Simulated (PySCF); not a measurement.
Excitations are Tamm–Dancoff values on a coarser integration grid. The basis has no diffuse functions, so Rydberg states are missing or too high.

Cartesian coordinates (Å):
```xyz
8

C     -0.8845    -0.0406    -0.1644
C      0.3916     0.7274     0.0424
O      1.1783     0.0176    -0.9551
C      0.4443    -0.7027     0.0743
H     -1.5895    -0.0479     0.6742
H     -1.3216    -0.0791    -1.1683
H      0.7821     1.5002     0.6948
H      0.8895    -1.4148     0.7598
```
Charge 0, spin multiplicity 1.

Question: Predict the LUMO, S1 excitation (TDA) and HOMO from PBE-D3(BJ)/def2-TZVP run with PySCF 2.14.0.

Answer: 
| Property | Value |
|---|---|
| LUMO | 0.44 eV |
| S1 excitation (TDA) | 6.24 eV |
| HOMO | -5.22 eV |
